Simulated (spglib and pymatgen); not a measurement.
NdSbAu structure problem

Space group P6₃/mmc (No. 194); a = 4.620 Å, b = 4.620 Å, c = 16.852 Å, α = 90.00°, β = 90.00°, γ = 120.00°

| atom | site | symmetry | x | y | z |
|---|---|---|---|---|---|
| Nd | 2a | -3m. | 0.0000 | 0.0000 | 0.0000 |
| Nd | 2b | -6m2 | 0.0000 | 0.0000 | 0.2500 |
| Sb | 4f | 3m. | 0.3333 | 0.6667 | 0.1102 |
| Au | 4f | 3m. | 0.6667 | 0.3333 | 0.1616 |

Question: Which reflections appear in the electron diffraction pattern down [110]?

Answer: one of each Friedel pair, out to 0.44 1/Å (kinematic intensities, thin crystal, no double diffraction; above 0.5 % of the strongest):

```json
[
 {"hkl": "002", "g (1/Å)": "0.119", "d (Å)": "8.426", "I (%)": "3.9"},
 {"hkl": "004", "g (1/Å)": "0.237", "d (Å)": "4.213", "I (%)": "5.7"},
 {"hkl": "1 -1 0", "g (1/Å)": "0.250", "d (Å)": "4.001", "I (%)": "0.9"},
 {"hkl": "1 -1 1", "g (1/Å)": "0.257", "d (Å)": "3.893", "I (%)": "2.1"},
 {"hkl": "1 -1 -1", "g (1/Å)": "0.257", "d (Å)": "3.893", "I (%)": "2.1"},
 {"hkl": "1 -1 2", "g (1/Å)": "0.277", "d (Å)": "3.614", "I (%)": "0.8"},
 {"hkl": "1 -1 -2", "g (1/Å)": "0.277", "d (Å)": "3.614", "I (%)": "0.8"},
 {"hkl": "1 -1 3", "g (1/Å)": "0.307", "d (Å)": "3.259", "I (%)": "14"},
 {"hkl": "1 -1 -3", "g (1/Å)": "0.307", "d (Å)": "3.259", "I (%)": "14"},
 {"hkl": "1 -1 4", "g (1/Å)": "0.345", "d (Å)": "2.901", "I (%)": "100"},
 {"hkl": "1 -1 -4", "g (1/Å)": "0.345", "d (Å)": "2.901", "I (%)": "100"},
 {"hkl": "006", "g (1/Å)": "0.356", "d (Å)": "2.809", "I (%)": "8.7"},
 {"hkl": "1 -1 5", "g (1/Å)": "0.388", "d (Å)": "2.578", "I (%)": "9.8"},
 {"hkl": "1 -1 -5", "g (1/Å)": "0.388", "d (Å)": "2.578", "I (%)": "9.8"},
 {"hkl": "1 -1 6", "g (1/Å)": "0.435", "d (Å)": "2.299", "I (%)": "1.9"},
 {"hkl": "1 -1 -6", "g (1/Å)": "0.435", "d (Å)": "2.299", "I (%)": "1.9"}
]
```

The structure is the DFT-relaxed one (GGA, GGA+U or r2SCAN) of Materials Project entry mp-1095305. Worked out with spglib and pymatgen to 0.01 Å.
